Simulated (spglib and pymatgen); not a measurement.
A powder of NaMgGa(SO₄)₃ is trigonal.

Simulated powder pattern, Cu Kα, λ = 1.54184 Å (kinematic, ideal powder, no thermal factors, no anomalous dispersion; the 18 strongest lines at most, above 1 %, up to 2θ = 90°):

```json
[
 {"2θ (°)": "14.37", "I/Imax (%)": "31"},
 {"2θ (°)": "19.94", "I/Imax (%)": "17"},
 {"2θ (°)": "20.80", "I/Imax (%)": "20"},
 {"2θ (°)": "24.04", "I/Imax (%)": "100"},
 {"2θ (°)": "25.38", "I/Imax (%)": "5.1"},
 {"2θ (°)": "28.98", "I/Imax (%)": "20"},
 {"2θ (°)": "31.92", "I/Imax (%)": "49"},
 {"2θ (°)": "32.28", "I/Imax (%)": "12"},
 {"2θ (°)": "33.04", "I/Imax (%)": "6.7"},
 {"2θ (°)": "36.45", "I/Imax (%)": "17"},
 {"2θ (°)": "42.16", "I/Imax (%)": "5.3"},
 {"2θ (°)": "45.98", "I/Imax (%)": "8.8"},
 {"2θ (°)": "49.22", "I/Imax (%)": "19"},
 {"2θ (°)": "52.49", "I/Imax (%)": "9.0"},
 {"2θ (°)": "57.07", "I/Imax (%)": "12"},
 {"2θ (°)": "61.41", "I/Imax (%)": "5.0"},
 {"2θ (°)": "62.60", "I/Imax (%)": "4.8"},
 {"2θ (°)": "62.77", "I/Imax (%)": "9.0"}
]
```

Task: Assign Miller indices and find the cell.

Result: Centring R, a = 8.539 Å, b = 8.539 Å, c = 22.303 Å, α = 90.00°, β = 90.00°, γ = 120.00°. Lines: 14.37° (0 1 -1 2), 19.94° (1 0 -1 4), 20.80° (1 1 -2 0), 24.04° (1 1 -2 3), 25.38° (2 0 -2 2), 28.98° (0 2 -2 4), 31.92° (1 1 -2 6), 32.28° (2 1 -3 1), 33.04° (1 2 -3 2), 36.45° (3 0 -3 0), 42.16° (1 1 -2 9), 45.98° (1 2 -3 8), 49.22° (2 2 -4 6), 52.49° (2 1 -3 10), 57.07° (4 1 -5 0), 61.41° (1 3 -4 10), 62.60° (0 3 -3 12)+(3 0 -3 12), 62.77° (4 1 -5 6)+(1 4 -5 6). The structure behind the pattern has space group R3c, hexagonal axes (No. 161); the lines alone need not fix it.

The structure is the DFT-relaxed one (GGA, GGA+U or r2SCAN) of Materials Project entry mp-2714113. Analysis: spglib and pymatgen, 0.01 Å.
